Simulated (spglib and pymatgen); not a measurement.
Space group P4/mmm (No. 123); a = b = 5.964 Å, c = 10.981 Å, α = β = γ = 90.00°

```csv
atom,site,symmetry,x,y,z
Dy,4i,2mm.,0.0000,0.5000,0.1953
Ga,8r,..m,0.2493,0.2493,0.3851
Ga,4j,m.2m,0.2812,0.2812,0.0000
Ga,2h,4mm,0.5000,0.5000,0.1948
Ga,2g,4mm,0.0000,0.0000,0.2190
Co,2e,mmm.,0.0000,0.5000,0.5000
Co,1a,4/mmm,0.0000,0.0000,0.0000
```

Q: How many optical modes are there at Γ, of which symmetry, and which show in IR and Raman spectra?

A: Point group 4/mmm, 23 atoms in the primitive cell, 69 modes. Γ = 6A1g + 2A2g + 3B1g + 3B2g + 8Eg + A1u + 8A2u + 3B1u + 3B2u + 12Eu. Acoustic: A2u + Eu. IR active: 7A2u + 11Eu. Raman active: 6A1g + 3B1g + 3B2g + 8Eg. Silent: 2A2g + A1u + 3B1u + 3B2u. (Labels as in phonopy's character tables, standard setting.)

Coordinates from mp-1191222 of the Materials Project (computed, not measured). By spglib and pymatgen, symprec 0.01 Å.
